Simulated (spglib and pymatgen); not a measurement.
Na$_{5}$AgGe$_{2}$Se$_{7}$ in C2/c

Space group C2/c (No. 15); a = 9.963 Å, b = 10.762 Å, c = 15.468 Å, α = γ = 90.00°, β = 102.39°

```csv
atom,site,symmetry,x,y,z
Na,4a,-1,0.0000,0.0000,0.0000
Na,8f,1,0.1185,0.6404,0.0851
Na,8f,1,0.2255,0.2603,0.1443
Ag,4e,2,0.0000,0.0871,0.2500
Ge,8f,1,0.1612,0.4234,0.3573
Se,8f,1,0.1346,0.1140,0.6933
Se,4e,2,0.0000,0.5469,0.2500
Se,8f,1,0.0724,0.2312,0.3955
Se,8f,1,0.2997,0.0711,0.0262
```

Question: Decompose the zone-centre vibrations into irreducible representations and say which are IR or Raman active.

Answer: Point group 2/m, 30 atoms in the primitive cell, 90 modes. Γ = 20Ag + 22Bg + 23Au + 25Bu. Acoustic: Au + 2Bu. IR active: 22Au + 23Bu. Raman active: 20Ag + 22Bg. Silent: none. (Labels as in phonopy's character tables, standard setting.)

Coordinates from mp-1210225 of the Materials Project (computed, not measured). Analysis: spglib and pymatgen, 0.01 Å.
